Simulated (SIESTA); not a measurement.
SIESTA 5.4.2, DFT, PBE, numerical atomic orbitals DZP, PseudoDojo PBE standard norm-conserving (rewritten from UPF to PSML): MnBiSe2I (from the phase in space group 12, mp-569109) (Mn2Se4I2Bi2), 10 atoms, spin-polarised from a ferromagnetic start (5 μB on Mn). Basis and mesh were picked for this test and aren't claimed converged.

```json
{
  "cell": "7.08, 7.08, 10.16 Å; 91.8, 91.8, 34°",
  "task": "scf",
  "k mesh": "4×4×2",
  "PAO.BasisSize": "DZP",
  "PAO.EnergyShift": "0.01 Ry",
  "MeshCutoff": "300 Ry",
  "ElectronicTemperature": "300 K",
  "MaxSCFIterations": "200",
  "SCF.DM.Tolerance": "0.0001",
  "spin": "polarized",
  "Diag.ParallelOverK": "true",
  "SolutionMethod": "diagon (default)",
  "Diag.Algorithm": "Divide-and-Conquer (default)",
  "SCF.H.Tolerance": "0.001 eV (default)",
  "SCF.Mixer.Variant": "stable (default)",
  "k-points (for each spin)": "23",
  "basis_orbitals": "172",
  "electrons": "138",
  "real_space_mesh": "72×72×160"
}
```

Settings of this run: SCF.Mixer.Method = Pulay, SCF.Mixer.Weight = 0.01, SCF.Mixer.History = 6, SCF.Mixer.Restart = 0, SCF.Mix.Spin = all, SCF.Mix = Hamiltonian; 2 ranks.

| iteration | FreeEng (eV) | dDmax | dHmax (eV) |
|---|---|---|---|
| 1 | -24259.937986 | 0.650545 | 17.570898 |
| 2 | -24261.327678 | 0.015864 | 16.337007 |
| 3 | -24268.744252 | 0.127126 | 7.221418 |
| 4 | -24269.093914 | 0.208232 | 7.878896 |
| 5 | -24256.361509 | 0.192529 | 23.386590 |
| 6 | -24258.531416 | 0.025700 | 21.451539 |
| 7 | -24259.384576 | 0.012033 | 20.542762 |
| 8 | -24263.104510 | 0.045578 | 18.751402 |
| 9 | -24269.072174 | 0.147071 | 9.483753 |
| 10 | -24270.212648 | 0.043773 | 7.841159 |
| 11 | -24270.779890 | 0.019652 | 5.275119 |
| 12 | -24270.431310 | 0.017156 | 7.155007 |
| 13 | -24269.100960 | 0.036729 | 10.557908 |
| 14 | -24268.107818 | 0.048056 | 13.311445 |
| … | … | … | … |
| 21 | -24271.425411 | 0.029973 | 0.616164 |
| 22 | -24271.426967 | 0.001526 | 0.617039 |
| 23 | -24271.440886 | 0.012303 | 0.614822 |
| 24 | -24271.446586 | 0.006007 | 0.145143 |
| 25 | -24271.447191 | 0.002260 | 0.140000 |
| 26 | -24271.447343 | 0.000244 | 0.144262 |
| 27 | -24271.449802 | 0.002969 | 0.037255 |
| 28 | -24271.449821 | 0.000103 | 0.031974 |
| … | … | … | … |
| 34 | -24271.450046 | 0.000053 | 0.026292 |
| 35 | -24271.450124 | 0.001140 | 0.005300 |
| 36 | -24271.450124 | 0.000004 | 0.005129 |
| 37 | -24271.450128 | 0.000154 | 0.002555 |
| 38 | -24271.450128 | 0.000004 | 0.002469 |
| 39 | -24271.450128 | 0.000082 | 0.001323 |
| 40 | -24271.450128 | 0.000012 | 0.001000 |
| 41 | -24271.450129 | 0.000003 | 0.000946 |

It converged after 41 SCF iterations.

Question: The cycle is slow. Which setting should be changed?

Answer: Several could match; the one computed here: SCF.Mixer.Weight = 0.25 (12 SCF iterations) or SCF.Mixer.Weight = 0.15 (13 SCF iterations) or SCF.Mixer.Weight = 0.5 (14 SCF iterations), all else kept. The other changes of this size gave: SCF.Mixer.Weight = 0.05 (21). The first change moves the result by: energy equal as printed, forces (largest component) 0.14 meV/Å, pressure under 0.001 GPa, site moments under 0.001 μB. Counts are of single runs.
